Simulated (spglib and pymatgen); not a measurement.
Film: HoCoC, P4₂/mmc (No. 131), a = b = 3.6167 Å, c = 6.8065 Å, α = β = γ = 90.00°.

Substrate: MgO, Fm-3m (No. 225), a = b = c = 4.1940 Å, α = β = γ = 90.00°; face (111).

### Question
How well do low-index faces of HoCoC match MgO (111)? Give a small common cell within about 3 % in length and 1 % in angle.

### Answer
Several could match; the one computed here: lattice matching after Zur and McGill, cells up to 250 Å², about 3 % in length and 1 % in angle, strain as put on the film; geometry alone, chemistry at the interface ignored.

```csv
film face,film meshes,substrate meshes,area (Å²),side 1 (Å),side 2 (Å),angle (°),strain 1 (%),strain 2 (%)
(001),3,5,38.1,5.14,7.85,70.9,+0.4,-3.0
(100),9,30,228.5,12.93,17.79,83.4,+0.9,+2.2
(110),3,14,106.6,5.14,20.76,90.0,+0.4,+1.7
(101),5,18,137.1,10.69,12.93,82.7,+1.2,-2.9
```

MgO: Coordinates from mp-1265 of the Materials Project (computed, not measured).

Structure: Materials Project mp-20906, relaxed with DFT. (spglib and pymatgen; tolerance 0.01 Å.)
